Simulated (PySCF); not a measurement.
Gas-phase reaction: SiH4 + 2 CH3 → (CH3)2Si + 2 H2

Energies from PySCF, thermal terms from the rigid-rotor harmonic-oscillator model, ideal gas at 1 bar. † marks an energy on the PBE0/def2-TZVP geometry and frequencies. CCSD(T) freezes the core. Open shells (unrestricted): CH3 (multiplicity 2); the rest are closed-shell singlets. B3LYP is the form with VWN-RPA correlation. No R ln 2 is added for the mirror-image form of (CH3)2Si. (CH3)2Si: computed as isolated molecules; such fragments, hydroxides, amides, oligomers or adducts are transient or little studied in the gas. CCSD(T) isn't extrapolated to the basis-set limit; its ΔH°(298 K) is -143.0 kJ in def2-SVP and -165.0 kJ in def2-TZVPP. The harmonic model lacks anharmonicity and excited electronic states, which grow with temperature; levels with a mode under 35 cm⁻¹ are left out. Internal rotation in (CH3)2Si is treated as a harmonic vibration of one conformer, which makes the entropy rough.

ΔH° and ΔS° at 298 K: B3LYP/def2-TZVP† -146 kJ, -36 J/K; CCSD(T)/def2-SVP† -143 kJ, -36 J/K; HF/def2-TZVP† 1 kJ, -36 J/K.

**Question.** With the heat capacities included, give log10 K (1 bar) at 800, 1000, 1200, 1800, 2500 K from B3LYP/def2-TZVP†, CCSD(T)/def2-SVP†, HF/def2-TZVP†.

**Answer.** 
```
T (K)  B3LYP/def2-TZVP†  CCSD(T)/def2-SVP†  HF/def2-TZVP†
-----  ----------------  -----------------  -------------
800                 8.0                7.8           -1.6
1000                6.3                6.1           -1.5
1200                5.1                5.0           -1.3
1800                3.2                3.1           -1.1
2500                2.2                2.1           -0.9
```
